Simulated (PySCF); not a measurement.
Gas-phase reaction: 4 SnF3 + O2 = SnO2 + 3 SnF4

Energies from PySCF, thermal terms from the rigid-rotor harmonic-oscillator model, ideal gas at 1 bar. † marks an energy on the PBE0/def2-TZVP geometry and frequencies. MP2 freezes the core. Open shells (unrestricted): SnF3 (multiplicity 2), O2 (multiplicity 3); the rest are closed-shell singlets. Sn: scalar-relativistic def2 core potential, no spin-orbit coupling. SnF3, SnO2: computed as isolated molecules; such fragments, hydroxides, amides, oligomers or adducts are transient or little studied in the gas. MP2 isn't extrapolated to the basis-set limit; its ΔH°(298 K) is -357.9 kJ in def2-SVP and -461.4 kJ in def2-TZVPP. The harmonic model lacks anharmonicity and excited electronic states, which grow with temperature; levels with a mode under 35 cm⁻¹ are left out.

ΔH° and ΔS° at 298 K: BLYP/def2-TZVP† -259 kJ, -240 J/K; MP2/def2-SVP† -358 kJ, -240 J/K; MP2/def2-TZVPP† -461 kJ, -240 J/K; PBE0/def2-QZVP† -286 kJ, -240 J/K.

Task: With the heat capacities included, give log10 K (1 bar) at 500, 800, 1600, 2000, 2500 K from BLYP/def2-TZVP†, MP2/def2-SVP†, MP2/def2-TZVPP†, PBE0/def2-QZVP†.

Result: 
```tsv
T (K)	BLYP/def2-TZVP†	MP2/def2-SVP†	MP2/def2-TZVPP†	PBE0/def2-QZVP†
500	14.6	24.9	35.7	17.4
800	4.6	11.0	17.8	6.4
1600	-3.5	-0.3	3.1	-2.6
2000	-5.0	-2.5	0.2	-4.3
2500	-6.2	-4.2	-2.0	-5.7
```
